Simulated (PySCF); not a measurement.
Computed properties of ClGeH3Zn, SMILES [GeH3][Zn][Cl]

ClGeH3Zn, SMILES [Cl][Zn][GeH3]. Geometry optimised at B3LYP-D3(BJ)/def2-SVP. The structure was generated by enumeration; whether it is a known compound was not checked. The values are those of a single conformer. All values are computed for the isolated molecule unless a solvent is named; none is compared with measurement here.

**Structure.** The optimised structure has C3v symmetry. All 12 harmonic modes at B3LYP-D3(BJ)/def2-SVP (PySCF) are real, so it is a minimum. With heavy atoms numbered as in [Zn:1]([Cl:2])[GeH3:3], the shortest bond between them is Zn1–Cl2 at 2.133 Å and the longest Zn1–Ge3 at 2.387 Å.

**Vibrations.** The strongest infrared lines (harmonic, unscaled, degenerate partners summed) lie at 793 cm⁻¹ (242 km/mol, H 97 %), 2117 cm⁻¹ (232 km/mol, H 98 %), 2108 cm⁻¹ (76 km/mol, H 100 %). The softest mode is at 78 cm⁻¹ and the zero-point energy is 15.1 kcal/mol.

**Electronic structure.** M06-2X/def2-TZVPD (PySCF) places the frontier levels at -9.12 and -0.67 eV, a gap of 8.45 eV, and gives a dipole moment of 2.15 D and a mean polarisability of 76.0 bohr³. PBE/def2-TZVPD (PySCF) at the same geometry gives -7.27 and -1.86 eV, so its gap is 3.04 eV narrower. An orbital gap is neither the optical nor the fundamental gap.

**Excitations.** TDA-PBE0/def2-SVPD (PySCF) has S1 at 6.21 eV (200 nm, f = 0.095, bright); the most intense of the 10 singlets computed lies at 7.13 eV (f = 0.41). Strengths of degenerate partners are summed. T1 (TDA) is at 5.27 eV, 0.94 eV under S1. TDA-PBE/def2-SVPD (PySCF) puts S1 at 5.68 eV. No vertical singlet excitation falls in the visible range (under 3.1 eV).

**NMR.** GIAO shifts at PBE0/pcSseg-1 (PySCF) (non-relativistic, atoms alike by connectivity averaged): ¹H at 3.7 ppm against TMS. Without spin–orbit terms, shifts of atoms bonded to Cl or Br come out too high.
